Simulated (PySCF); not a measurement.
Gas-phase reaction: 2 InCl + O = In₂O + Cl₂

Energies from PySCF (xtb for GFN2), thermal terms from the rigid-rotor harmonic-oscillator model, ideal gas at 1 bar. † marks an energy on the PBE0/def2-TZVP geometry and frequencies; other levels use their own. MP2 and CCSD(T) freeze the core. Open shells (unrestricted): O (multiplicity 3, electronic degeneracy 9); the rest are closed-shell singlets. GFN2 has no spin-polarisation term. Spin-orbit splitting is ignored; it lowers the true energy and changes the entropy of O. In: scalar-relativistic def2 core potential, no spin-orbit coupling. MP2 isn't extrapolated to the basis-set limit; its ΔH°(298 K) is -107.8 kJ in def2-SVP and -150.6 kJ in def2-TZVPP. CCSD(T) isn't extrapolated to the basis-set limit; its ΔH°(298 K) is -76.2 kJ in def2-SVP and -114.5 kJ in def2-TZVPP. The harmonic model lacks anharmonicity and excited electronic states, which grow with temperature; levels with a mode under 35 cm⁻¹ are left out. Soft modes under 120 cm⁻¹ make the harmonic entropy rough for In₂O. Warning, large T1 diagnostic: In₂O (CCSD(T)/def2-TZVPP†).

| level | ΔE electronic, kJ | ΔH°(298 K), kJ | ΔS°(298 K), J/K | ΔG°(2000 K), kJ |
|---|---|---|---|---|
| CCSD(T)/def2-SVP† | -80 | -76 | -131 | 183 |
| CCSD(T)/def2-TZVPP† | -119 | -114 | -131 | 145 |
| GFN2-xTB | -516 | -513 | -138 | -242 |
| HF/def2-TZVP† | 148 | 152 | -131 | 411 |
| MP2/def2-SVP† | -112 | -108 | -131 | 151 |
| PBE0/def2-TZVP | -115 | -111 | -131 | 148 |
| r2SCAN/def2-TZVP† | -130 | -125 | -131 | 134 |
| ωB97M-V/def2-TZVP† | -130 | -126 | -131 | 133 |
ΔH° is lowest at GFN2-xTB and highest at HF/def2-TZVP†. No reference value is set beside these.
